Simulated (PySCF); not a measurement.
Gas-phase reaction: HgF₂ + H₂ → Hg + 2 HF

Computed with PySCF and rigid-rotor harmonic-oscillator thermochemistry at 1 bar. † marks an energy on the PBE0/def2-TZVP geometry and frequencies. CCSD(T) freezes the core. All species are closed-shell singlets. B3LYP is the form with VWN-RPA correlation. Hg: scalar-relativistic def2 core potential, no spin-orbit coupling. CCSD(T) isn't extrapolated to the basis-set limit; its ΔH°(298 K) is -210.7 kJ in def2-SVP and -201.4 kJ in def2-TZVPP. The harmonic model lacks anharmonicity and excited electronic states, which grow with temperature; levels with a mode under 35 cm⁻¹ are left out. Warning, large T1 diagnostic: HgF₂ (CCSD(T)/def2-SVP†).

```tsv
level	ΔE electronic, kJ	ΔH°(298 K), kJ	ΔS°(298 K), J/K	ΔG°(2500 K), kJ
B3LYP/def2-TZVP†	-186	-170	127	-462
BLYP/def2-TZVP†	-171	-155	127	-447
CCSD(T)/def2-SVP†	-227	-211	127	-503
CCSD(T)/def2-TZVPP†	-217	-201	127	-493
HF/def2-TZVP†	-213	-197	127	-489
PBE0/def2-QZVP†	-188	-172	127	-464
PBE0/def2-SVP†	-183	-167	127	-459
r2SCAN/def2-TZVP†	-151	-135	127	-427
LDA/def2-TZVP†	-150	-134	127	-426
ωB97X-V/def2-TZVP†	-148	-132	127	-424
```
ΔH° is lowest at CCSD(T)/def2-SVP† and highest at ωB97X-V/def2-TZVP†. No reference value is set beside these.
